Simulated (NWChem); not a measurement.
C3H4N2; SMILES C1=NCN=C1

```xyz
9

C      0.7372     0.0000     0.9031
N      1.1817     0.0000    -0.2994
C      0.0000     0.0000    -1.1202
N     -1.1817     0.0000    -0.2994
C     -0.7372     0.0000     0.9031
H      1.3939     0.0000     1.7796
H      0.0000    -0.8814    -1.7877
H      0.0000     0.8814    -1.7877
H     -1.3939     0.0000     1.7796
```
Atoms are numbered in this order, from 1.

All runs: NWChem. Pople sets run with spherical d functions. STO-3G and 3-21G are far too small for this property and stand as cheap habits. Coordinates come from a PBE0/def2-SVP optimisation. Field at 589 nm.

```json
[
 {"level": "B3LYP/STO-3G", "isotropic polarisability (bohr³)": "21.8", "anisotropy (bohr³)": "19.7", "relative time": "1"},
 {"level": "B3LYP/6-31G*", "isotropic polarisability (bohr³)": "38.8", "anisotropy (bohr³)": "26.9", "relative time": "4"},
 {"level": "B3LYP/def2-SVP", "isotropic polarisability (bohr³)": "39.9", "anisotropy (bohr³)": "25.6", "relative time": "5"},
 {"level": "B3LYP/def2-SVPD", "isotropic polarisability (bohr³)": "47.1", "anisotropy (bohr³)": "23.4", "relative time": "20"},
 {"level": "B3LYP/aug-cc-pVDZ", "isotropic polarisability (bohr³)": "49.2", "anisotropy (bohr³)": "23.5", "relative time": "30"}
]
```

Relative times are rough (shared machine, one core).
